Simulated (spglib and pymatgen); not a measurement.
Co$_{3}$P$_{2}$H$_{16}$O$_{16}$ in C2/m

Space group C2/m (No. 12); a = 10.1242 Å, b = 13.3976 Å, c = 4.7016 Å, α = γ = 90.00°, β = 104.93°

```tsv
atom	site	symmetry	x	y	z
Co	2a	2/m	0.0000	0.0000	0.0000
Co	4g	2	0.0000	0.3900	0.0000
H	8j	1	0.1230	0.0813	0.6334
H	8j	1	0.3169	0.3687	0.0559
H	8j	1	0.1331	0.3058	0.4759
H	8j	1	0.0443	0.2198	0.2795
P	4i	m	0.3134	0.0000	0.3845
O	4i	m	0.1564	0.0000	0.3807
O	4i	m	0.1059	0.5000	0.2871
O	8j	1	0.3417	0.0979	0.2316
O	8j	1	0.4047	0.3834	0.2025
O	8j	1	0.1061	0.2764	0.2753
```

Q: Do the factor-group analysis of the Γ-point phonons.

A: Point group 2/m, 37 atoms in the primitive cell, 111 modes. Γ = 28Ag + 26Bg + 26Au + 31Bu. Acoustic: Au + 2Bu. IR active: 25Au + 29Bu. Raman active: 28Ag + 26Bg. Silent: none. (Labels as in phonopy's character tables, standard setting.)

Structure: Materials Project mp-1202701, relaxed with DFT. By spglib and pymatgen, symprec 0.01 Å.
